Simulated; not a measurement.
HBN, charge +1, singlet, at a GFN2-xTB geometry (a state made from the parent by changing its charge); the program with BCCD(T)/6-311G**.

The program was given this input:
Input for the program:
```yaml
crystal:
  periodic: [false, false, false]
  atoms:
    - {symbol: B, position_ang: [-0.00000000, -0.00000000, -0.83000419]}
    - {symbol: N, position_ang: [0.00000000, 0.00000000, 0.39090477]}
    - {symbol: H, position_ang: [0.00000000, 0.00000000, 1.41368758]}
basis:
  gaussian:
    orbitals: 6-311G__.json
total_charge: 1
magnetization: {spin_polarized: false}
correlation: {method: bccd_t}
```
The basis file holds 6-311G** in the JSON format of the Basis Set Exchange.

It wrote (shortened):

```
Functional definition: HF
352 factors; integrals over basis functions are off by at most 1.3e-3 eV
mean field evaluation 1: about -2144.9139 eV, gradient 7.2e1 eV
mean field evaluation 2: about -2144.9149 eV, gradient 7.2e1 eV
mean field evaluation 4: about -2155.9550 eV, gradient 5.0e0 eV
mean field evaluation 8: about -2156.1131 eV, gradient 1.5e-1 eV
mean field evaluation 16: about -2156.0823 eV, gradient 1.9e0 eV
mean field evaluation 32: about -2156.0803 eV, gradient 9.7e-1 eV
mean field evaluation 64: about -2150.8118 eV, gradient 3.6e-4 eV
mean field -2156.11325710 eV, -79.2357007325 hartree, gradient 1.5e-6 eV, S^2 0.000000; 5 other end points of the search recorded, 0 dependent functions left out; unrestricted orbitals would lower it
mean field evaluation 96: about -2157.9113 eV, gradient 3.4e-2 eV
mean field evaluation 128: about -2156.1133 eV, gradient 2.3e-4 eV
mean field evaluation 160: about -2156.1133 eV, gradient 1.3e-3 eV
mean field evaluation 192: about -2150.8101 eV, gradient 4.8e-1 eV
mean field evaluation 224: about -2155.3171 eV, gradient 4.1e0 eV
determinant -2156.11325710 eV, -79.2357007325 hartree, with singles and doubles -2162.90080700 eV, -79.4851385904 hartree
determinant -2150.81175828 eV, -79.0408742442 hartree, with singles and doubles -2156.22639664 eV, -79.2398585337 hartree
unrestricted determinant -2157.91135156 eV, -79.3017794852 hartree, S^2 1.0401
2 core orbitals not correlated
reference -2156.11325710 eV, -79.2357007325 hartree; 4, 4 occupied and 36, 36 virtual orbitals, 352 factors
second order -6.62902234 eV of doubles, -0.00000000 eV of singles
cycle   1  -6.71312700 eV  change   -2.1e-1 eV  update   2.5e-2
cycle   2  -6.74823250 eV  change   -3.5e-2 eV  update   5.7e-3
cycle   3  -6.74590183 eV  change    2.3e-3 eV  update   1.8e-3
cycle   4  -6.74612915 eV  change   -2.3e-4 eV  update   5.2e-4
cycle   5  -6.74672667 eV  change   -6.0e-4 eV  update   1.9e-4
cycle   6  -6.74672303 eV  change    3.6e-6 eV  update   5.4e-5
cycle   7  -6.74677411 eV  change   -5.1e-5 eV  update   2.0e-5
cycle   8  -6.74679970 eV  change   -2.6e-5 eV  update   9.5e-6
cycle   9  -6.74680657 eV  change   -6.9e-6 eV  update   3.1e-6
perturbative correction -0.35963710 eV, -0.0132164195 hartree
Total energy: -2163.21970077 eV, -79.4968577203 hartree
```
